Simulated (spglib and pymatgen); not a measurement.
Simulated powder pattern, Cu Kα, λ = 1.54184 Å (kinematic, ideal powder, no thermal factors, no anomalous dispersion; the 14 strongest lines at most, above 1 %, up to 2θ = 90°):

| 2θ (°) | I/Imax (%) |
|---|---|
| 13.51 | 100 |
| 19.06 | 17 |
| 19.20 | 45 |
| 19.26 | 18 |
| 24.68 | 47 |
| 28.46 | 96 |
| 30.38 | 58 |
| 33.65 | 28 |
| 34.43 | 15 |
| 35.23 | 25 |
| 36.12 | 32 |
| 40.66 | 21 |
| 41.37 | 18 |
| 54.26 | 19 |

Which structure gives this pattern?
A. LiIn(IO3)4, P-1 (No. 2), a = 4.9780 Å, b = 6.5923 Å, c = 8.6957 Å, α = 84.87°, β = 89.19°, γ = 89.33°
B. LiFe(SiO3)2, C2/c (No. 15), a = 9.8397 Å, b = 8.8021 Å, c = 5.3627 Å, α = γ = 90.00°, β = 110.80°
C. LiIn(SiO3)2, C2/c (No. 15), a = 9.9677 Å, b = 9.2192 Å, c = 5.4519 Å, α = γ = 90.00°, β = 110.86°
D. Cs2Li2SiO4, P-1 (No. 2), a = 5.5542 Å, b = 5.7482 Å, c = 9.2665 Å, α = 84.00°, β = 76.39°, γ = 87.39°

C, LiIn(SiO3)2, C2/c (No. 15), a = 9.9677 Å, b = 9.2192 Å, c = 5.4519 Å, α = γ = 90.00°, β = 110.86°

Other candidates: LiIn(IO3)4, DFT-relaxed, Materials Project mp-973966; Cs2Li2SiO4, DFT-relaxed, Materials Project mp-504849; LiFe(SiO3)2, DFT-relaxed, Materials Project mp-510708.

Coordinates from mp-6240 of the Materials Project (computed, not measured). Worked out with spglib and pymatgen to 0.01 Å.
